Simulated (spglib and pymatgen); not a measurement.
## Rb3ZnBr5 in Pnma

Space group Pnma (No. 62); a = 9.0930 Å, b = 10.5329 Å, c = 13.4757 Å, α = β = γ = 90.00°

```json
[
 {"atom": "Rb", "site": "8d", "symmetry": "1", "x": "0.0884", "y": "0.5200", "z": "0.3288"},
 {"atom": "Rb", "site": "4c", "symmetry": ".m.", "x": "0.0873", "y": "0.7500", "z": "0.0457"},
 {"atom": "Zn", "site": "4c", "symmetry": ".m.", "x": "0.3095", "y": "0.2500", "z": "0.1085"},
 {"atom": "Br", "site": "4c", "symmetry": ".m.", "x": "0.1609", "y": "0.2500", "z": "0.7652"},
 {"atom": "Br", "site": "8d", "symmetry": "1", "x": "0.1854", "y": "0.0575", "z": "0.0644"},
 {"atom": "Br", "site": "4c", "symmetry": ".m.", "x": "0.3653", "y": "0.2500", "z": "0.2826"},
 {"atom": "Br", "site": "4c", "symmetry": ".m.", "x": "0.0357", "y": "0.2500", "z": "0.4870"}
]
```

Task: Generate every atomic position in the conventional cell.

Result: 36 atoms, in fractional coordinates:

| atom | x | y | z |
|---|---|---|---|
| Rb | 0.0884 | 0.5200 | 0.3288 |
| Rb | 0.0884 | 0.9800 | 0.3288 |
| Rb | 0.4116 | 0.0200 | 0.8288 |
| Rb | 0.4116 | 0.4800 | 0.8288 |
| Rb | 0.5884 | 0.5200 | 0.1712 |
| Rb | 0.5884 | 0.9800 | 0.1712 |
| Rb | 0.9116 | 0.0200 | 0.6712 |
| Rb | 0.9116 | 0.4800 | 0.6712 |
| Rb | 0.0873 | 0.7500 | 0.0457 |
| Rb | 0.4127 | 0.2500 | 0.5457 |
| Rb | 0.5873 | 0.7500 | 0.4543 |
| Rb | 0.9127 | 0.2500 | 0.9543 |
| Zn | 0.1905 | 0.7500 | 0.6085 |
| Zn | 0.3095 | 0.2500 | 0.1085 |
| Zn | 0.6905 | 0.7500 | 0.8915 |
| Zn | 0.8095 | 0.2500 | 0.3915 |
| Br | 0.1609 | 0.2500 | 0.7652 |
| Br | 0.3391 | 0.7500 | 0.2652 |
| Br | 0.6609 | 0.2500 | 0.7348 |
| Br | 0.8391 | 0.7500 | 0.2348 |
| Br | 0.1854 | 0.0575 | 0.0644 |
| Br | 0.1854 | 0.4425 | 0.0644 |
| Br | 0.3146 | 0.5575 | 0.5644 |
| Br | 0.3146 | 0.9425 | 0.5644 |
| Br | 0.6854 | 0.0575 | 0.4356 |
| Br | 0.6854 | 0.4425 | 0.4356 |
| Br | 0.8146 | 0.5575 | 0.9356 |
| Br | 0.8146 | 0.9425 | 0.9356 |
| Br | 0.1347 | 0.7500 | 0.7826 |
| Br | 0.3653 | 0.2500 | 0.2826 |
| Br | 0.6347 | 0.7500 | 0.7174 |
| Br | 0.8653 | 0.2500 | 0.2174 |
| Br | 0.0357 | 0.2500 | 0.4870 |
| Br | 0.4643 | 0.7500 | 0.9870 |
| Br | 0.5357 | 0.2500 | 0.0130 |
| Br | 0.9643 | 0.7500 | 0.5130 |

The structure is the DFT-relaxed one (GGA, GGA+U or r2SCAN) of Materials Project entry mp-505001. Worked out with spglib and pymatgen to 0.01 Å.
